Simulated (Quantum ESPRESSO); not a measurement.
Cs₂RbBiCl₆, space group Fm-3m (No. 225):

```xyz
10
Lattice="0.0000 5.8570 5.8570 5.8570 0.0000 5.8570 5.8570 5.8570 0.0000" Properties=species:S:1:pos:R:3 pbc="T T T"
Cs     8.7854     8.7854     8.7854
Cs     2.9285     2.9285     2.9285
Rb     5.8570     5.8570     5.8570
Bi     0.0000     0.0000     0.0000
Cl     2.7211     5.8570     5.8570
Cl     8.9928     5.8570     5.8570
Cl     5.8570     2.7211     5.8570
Cl     5.8570     8.9928     5.8570
Cl     5.8570     5.8570     2.7211
Cl     5.8570     5.8570     8.9928
```
The geometry is a computed Materials Project entry, not a measured one. It is Cs2RbBiCl6 in Fm-3m; whether this form has been observed was not checked. Stability against distortions was not tested.

```tsv
site	Wyckoff letter	site symmetry
Cs	c	-43m
Rb	b	m-3m
Bi	a	m-3m
Cl	e	4mm
```

Cores are frozen. Against all-electron runs on small test molecules, this scheme's |Vzz| missed by −3 to −9 % on Cl.

**Question.** Where does symmetry force the field gradient to vanish or to be axial, and what does PBE PAW (JTH datasets; density from pw.x of a modified build of Quantum ESPRESSO, gradients reconstructed from it by a script) give?

**Answer.** 
```
site                                by symmetry  Vzz (a.u.)   η_Q
----  -----------------------------------------  ----------  ----
Cs                        vanishes (cubic site)           0     –
Rb                        vanishes (cubic site)           0     –
Bi                        vanishes (cubic site)           0     –
Cl    axial, η = 0 (an axis of order 3 or more)       0.879  0.00
```
